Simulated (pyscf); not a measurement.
## Four-centre exchange: F–Nb(F)(F)(F)–F + H₃C–Si(CH₃)(CH₃)–Cl → F–Nb(F)(F)(F)–Cl + H₃C–Si(CH₃)(CH₃)–F

Gas phase, singlet surface, charge 0. Bonds broken: Nb1–F2, Si7–Cl8. Bonds formed: Nb1–Cl8, F2–Si7. PySCF, gas phase, ωB97X-D3(BJ)/def2-SVP geometries.

Transition state (Å):

```xyz
20

Nb    -2.5869     0.0551    -0.8103
F     -1.4265     0.0582     0.8461
F     -3.2295     0.1841    -2.5240
F     -4.0423    -0.4979     0.1695
F     -1.9996    -1.7017    -1.0421
F     -2.9210     1.8474    -0.4317
Si     0.5618     0.2434     0.8839
Cl    -0.3175     0.7464    -1.5061
C      2.1536     0.8844     0.1195
C      0.6740    -1.6065     1.0364
C      0.2550     1.3284     2.3709
H      2.9430     0.7709     0.8846
H      2.0870     1.9506    -0.1449
H      2.4477     0.3181    -0.7760
H      0.4739    -2.0675     0.0565
H     -0.0553    -2.0050     1.7554
H      1.6923    -1.8918     1.3456
H     -0.4378     0.8657     3.0876
H      1.2084     1.5630     2.8701
H     -0.1907     2.2809     2.0388
```

One imaginary mode, 192i cm⁻¹; descent along it reached the two sides named, in the forms told below.

```json
[
 {"bond": "Nb1–F2", "change": "breaks", "reactant side (Å)": "1.883", "saddle": "2.022", "product side": "2.205"},
 {"bond": "Si7–Cl8", "change": "breaks", "reactant side (Å)": "2.166", "saddle": "2.596", "product side": "3.7"},
 {"bond": "Nb1–Cl8", "change": "forms", "reactant side (Å)": "2.7", "saddle": "2.472", "product side": "2.352"},
 {"bond": "F2–Si7", "change": "forms", "reactant side (Å)": "3.2", "saddle": "1.997", "product side": "1.726"}
]
```

Electronic energies relative to the separated reactants (kcal/mol):

```csv
level,barrier,reaction energy,reverse barrier
ωB97X-D3(BJ)/def2-TZVP,6.2,-2.9,9.0
PBE/def2-TZVP,14.4,-2.6,17.0
r²SCAN/def2-TZVP,10.0,-3.4,13.4
B3LYP-D3(BJ)/def2-TZVP,9.2,-3.7,12.8
PBE0-D3(BJ)/def2-TZVP,10.2,-2.3,12.5
M06-2X/def2-TZVP,6.0,-5.5,11.5
ωB97M-D3(BJ)/def2-TZVP,9.9,-1.9,11.8
HF/def2-TZVP,21.8,-3.8,25.6
```

With ωB97M-D3(BJ)/def2-TZVP energies and thermal terms (ideal gas, 1 atm, RRHO with modes under 100 cm⁻¹ raised to 100, one conformer, R ln 2 for chiral ones without a mode under 150 cm⁻¹), in kcal/mol:

```
T (K)   ΔH‡   ΔG‡    ΔH    ΔG
-----  ----  ----  ----  ----
298    10.4  23.1  -2.0  -2.6
600    11.1  35.7  -2.0  -3.2
900    11.7  47.9  -2.0  -3.8
1200   12.3  59.9  -2.0  -4.4
```

On the reactant side the descent ends in an adduct with a Cl–Nb contact, 14.2 kcal/mol under the separated species and 20.4 kcal/mol under the saddle at ωB97X-D3(BJ)/def2-TZVP. On the product side the descent ends in an adduct with a F–Nb contact (not fully relaxed), 15.3 kcal/mol under the separated species and 24.3 kcal/mol under the saddle at ωB97X-D3(BJ)/def2-TZVP. What is counted as formed (Cl–Nb) is already present as a longer contact in the reactant adduct; forming that adduct is a step of its own. What is counted as broken (F–Nb) persists as a longer contact in the product adduct; parting that adduct is a step of its own. This is the saddle that the search found; another between the same sides may lie lower. Elements past Kr carry the def2 core potentials, without spin-orbit coupling.
